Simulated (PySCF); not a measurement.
Gas-phase reaction: 2 SiHCl2 = SiH2Cl + SiCl2 + Cl

Energies from PySCF (xtb for GFN2), thermal terms from the rigid-rotor harmonic-oscillator model, ideal gas at 1 bar. † marks an energy on the PBE0/def2-TZVP geometry and frequencies; other levels use their own. MP2 and CCSD(T) freeze the core. Open shells (unrestricted): SiHCl2 (multiplicity 2), SiH2Cl (multiplicity 2), Cl (multiplicity 2, electronic degeneracy 6); the rest are closed-shell singlets. GFN2 has no spin-polarisation term. Spin-orbit splitting is ignored; it lowers the true energy and changes the entropy of Cl. B3LYP is the form with VWN-RPA correlation. SiHCl2, SiH2Cl: computed as isolated molecules; such fragments, hydroxides, amides, oligomers or adducts are transient or little studied in the gas. MP2 isn't extrapolated to the basis-set limit; its ΔH°(298 K) is 268.1 kJ in def2-SVP and 298.4 kJ in def2-TZVPP. CCSD(T) isn't extrapolated to the basis-set limit; its ΔH°(298 K) is 239.7 kJ in def2-SVP and 267.9 kJ in def2-TZVPP. The harmonic model lacks anharmonicity and excited electronic states, which grow with temperature; levels with a mode under 35 cm⁻¹ are left out.

```csv
level,"ΔE electronic, kJ","ΔH°(298 K), kJ","ΔS°(298 K), J/K","ΔG°(600 K), kJ"
B3LYP/def2-TZVP†,268,264,119,193
CCSD(T)/def2-TZVPP†,272,268,119,196
GFN2-xTB,256,253,115,184
M06-2X/def2-TZVP†,291,288,119,216
MP2/def2-TZVPP†,302,298,119,227
PBE/def2-SVP,287,284,118,213
PBE/def2-TZVP†,296,292,119,220
r2SCAN/def2-TZVP†,317,314,119,242
```
ΔH° is lowest at GFN2-xTB and highest at r2SCAN/def2-TZVP†. No reference value is set beside these.
